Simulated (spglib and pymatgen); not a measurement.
Space group P2₁/c (No. 14); a = 5.0824 Å, b = 4.9258 Å, c = 12.6687 Å, α = 90.00°, β = 106.00°, γ = 90.00°

```json
[
 {"atom": "V", "site": "4e", "symmetry": "1", "x": "0.3840", "y": "0.2254", "z": "0.4327"},
 {"atom": "Te", "site": "4e", "symmetry": "1", "x": "0.1771", "y": "0.2008", "z": "0.1661"},
 {"atom": "O", "site": "4e", "symmetry": "1", "x": "0.0559", "y": "0.3911", "z": "0.3395"},
 {"atom": "O", "site": "4e", "symmetry": "1", "x": "0.4294", "y": "0.0773", "z": "0.2977"},
 {"atom": "O", "site": "4e", "symmetry": "1", "x": "0.3717", "y": "0.0506", "z": "0.0695"},
 {"atom": "O", "site": "4e", "symmetry": "1", "x": "0.7408", "y": "0.4488", "z": "0.0147"}
]
```

**Question.** Generate every atomic position in the conventional cell.

**Answer.** 24 atoms, in fractional coordinates:

```csv
atom,x,y,z
V,0.3840,0.2254,0.4327
V,0.3840,0.2746,0.9327
V,0.6160,0.7254,0.0673
V,0.6160,0.7746,0.5673
Te,0.1771,0.2008,0.1661
Te,0.1771,0.2992,0.6661
Te,0.8229,0.7008,0.3339
Te,0.8229,0.7992,0.8339
O,0.0559,0.1089,0.8395
O,0.0559,0.3911,0.3395
O,0.9441,0.6089,0.6605
O,0.9441,0.8911,0.1605
O,0.4294,0.0773,0.2977
O,0.4294,0.4227,0.7977
O,0.5706,0.5773,0.2023
O,0.5706,0.9227,0.7023
O,0.3717,0.0506,0.0695
O,0.3717,0.4494,0.5695
O,0.6283,0.5506,0.4305
O,0.6283,0.9494,0.9305
O,0.2592,0.5512,0.9853
O,0.2592,0.9488,0.4853
O,0.7408,0.0512,0.5147
O,0.7408,0.4488,0.0147
```

The structure is the DFT-relaxed one (GGA, GGA+U or r2SCAN) of Materials Project entry mp-30525. (spglib and pymatgen; tolerance 0.01 Å.)
